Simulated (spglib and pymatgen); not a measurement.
The cell below is in an arbitrary setting: basis, origin, orientation and order of atoms are not standard.

```yaml
crystal:
  lattice:
    - [0.00000, -3.54244, 4.19496]
    - [0.00000, 3.54244, 0.00000]
    - [-3.54244, -3.54244, 0.00000]
  atoms:
    - { symbol: In, position: [0.46149, 0.42484, 0.27395] }
    - { symbol: Y, position: [0.96149, 0.92484, 0.77395] }
```

Reduce this cell to its standard setting and name the space group.

Tetragonal, point group 4/mmm, Pearson symbol tP2; the primitive cell holds 2 atoms. Sites, in one of the equivalent choices of origin:

Space group P4/mmm (No. 123); a = b = 3.5424 Å, c = 4.1950 Å, α = β = γ = 90.00°

| atom | site | symmetry | x | y | z |
|---|---|---|---|---|---|
| Y | 1a | 4/mmm | 0.0000 | 0.0000 | 0.0000 |
| In | 1d | 4/mmm | 0.5000 | 0.5000 | 0.5000 |

The structure is the DFT-relaxed one (GGA, GGA+U or r2SCAN) of Materials Project entry mp-1215997. Analysis: spglib and pymatgen, 0.01 Å.
